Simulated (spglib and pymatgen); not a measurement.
This cell was written in a non-standard basis with a shifted origin.

```cif
data_H4K2Mg
_chemical_formula_sum 'H4 K2 Mg1'
_space_group_name_H-M_alt 'P 1'
_space_group_IT_number 1
_cell_length_a 7.34549
_cell_length_b 4.00893
_cell_length_c 9.27897
_cell_angle_alpha 102.476
_cell_angle_beta 142.338
_cell_angle_gamma 105.836
loop_
_space_group_symop_operation_xyz
  'x, y, z'
loop_
_atom_site_label
_atom_site_type_symbol
_atom_site_fract_x
_atom_site_fract_y
_atom_site_fract_z
_atom_site_occupancy
H1 H 0.66680 0.19367 0.59889 1
H2 H 0.22265 0.39757 0.45084 1
H3 H 0.16680 0.19367 0.09889 1
H4 H 0.11095 0.98977 0.74694 1
K1 K 0.73504 0.40583 0.95497 1
K2 K 0.59856 0.98151 0.24281 1
Mg1 Mg 0.66680 0.69367 0.59889 1
```

### Question
What is the symmetry of this crystal? Give space group, standard cell and sites.

### Answer
Tetragonal, point group 4/mmm, Pearson symbol tI14; the primitive cell holds 7 atoms. Sites, in one of the equivalent choices of origin:

Space group I4/mmm (No. 139); a = b = 4.0089 Å, c = 13.5529 Å, α = β = γ = 90.00°

```json
[
 {"atom": "K", "site": "4e", "symmetry": "4mm", "x": "0.0000", "y": "0.0000", "z": "0.3561"},
 {"atom": "Mg", "site": "2a", "symmetry": "4/mmm", "x": "0.0000", "y": "0.0000", "z": "0.0000"},
 {"atom": "H", "site": "4c", "symmetry": "mmm.", "x": "0.0000", "y": "0.5000", "z": "0.0000"},
 {"atom": "H", "site": "4e", "symmetry": "4mm", "x": "0.0000", "y": "0.0000", "z": "0.1481"}
]
```

The structure is the DFT-relaxed one (GGA, GGA+U or r2SCAN) of Materials Project entry mp-23956. Analysis: spglib and pymatgen, 0.01 Å.
